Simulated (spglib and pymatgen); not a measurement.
Space group Cmc2₁ (No. 36); a = 4.4657 Å, b = 26.5171 Å, c = 7.2421 Å, α = 90.00°, β = 90.00°, γ = 90.00°

```
atom  site  symmetry       x       y       z
----  ----  --------  ------  ------  ------
Tb      4a       m..  0.0000  0.1717  0.2557
Tb      4a       m..  0.0000  0.4765  0.2344
Sn      4a       m..  0.0000  0.1203  0.7343
Sn      4a       m..  0.0000  0.2946  0.0504
Sn      4a       m..  0.0000  0.5969  0.1096
Sn      4a       m..  0.0000  0.0476  0.4019
Sn      4a       m..  0.0000  0.2900  0.4764
Rh      4a       m..  0.0000  0.0501  0.0184
Rh      4a       m..  0.0000  0.2233  0.7656
Rh      4a       m..  0.0000  0.6064  0.4813
```

Task: Decompose the zone-centre vibrations into irreducible representations and say which are IR or Raman active.

Result: Point group mm2, 20 atoms in the primitive cell, 60 modes. Γ = 20A1 + 10A2 + 10B1 + 20B2. Acoustic: A1 + B1 + B2. IR active: 19A1 + 9B1 + 19B2. Raman active: 19A1 + 10A2 + 9B1 + 19B2. Silent: none. (Labels as in phonopy's character tables, standard setting.)

Task: Which tensor components does the point group allow?

Result: Point group: mm2
Centre of inversion: no
Chiral (Sohncke) group: no
Spontaneous polarisation: allowed, components z
Dielectric tensor: 3 independent; non-zero ε11, ε22, ε33
Piezoelectric tensor: 5 independent; non-zero d15, d24, d31, d32, d33
Elastic tensor: 9 independent; non-zero C11, C12, C13, C22, C23, C33, C44, C55, C66

(Cartesian frame: a along x, b in the xy plane; Voigt indices.)

Coordinates from mp-1189471 of the Materials Project (computed, not measured). Worked out with spglib and pymatgen to 0.01 Å.
